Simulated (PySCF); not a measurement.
Gas-phase reaction: 2 H₂SiO + 4 H + 3 O₂ = 2 Si(OH)₄

Computed with PySCF and rigid-rotor harmonic-oscillator thermochemistry at 1 bar. † marks an energy on the PBE0/def2-TZVP geometry and frequencies; other levels use their own. MP2 and CCSD(T) freeze the core. 6-31G* has spherical d functions here. Open shells (unrestricted): H (multiplicity 2), O₂ (multiplicity 3); the rest are closed-shell singlets. H₂SiO: computed as isolated molecules; such fragments, hydroxides, amides, oligomers or adducts are transient or little studied in the gas. MP2 isn't extrapolated to the basis-set limit. CCSD(T) isn't extrapolated to the basis-set limit. Warning, large T1 diagnostic: H₂SiO (CCSD(T)/def2-SVP†, CCSD(T)/def2-TZVPP†).

```tsv
level	ΔH°(298 K), kJ
CCSD(T)/def2-SVP†	-3027
CCSD(T)/def2-TZVPP†	-3290
HF/6-31G*	___
MP2/def2-TZVPP†	-3332
PBE0/def2-TZVP	-3162
LDA/def2-TZVP†	___
ωB97X-V/def2-TZVP†	___
```

### Question
Fill in the missing entries.

### Answer

- HF/6-31G*, ΔH°(298 K), kJ: -2760
- LDA/def2-TZVP†, ΔH°(298 K), kJ: -3429
- ωB97X-V/def2-TZVP†, ΔH°(298 K), kJ: -3200
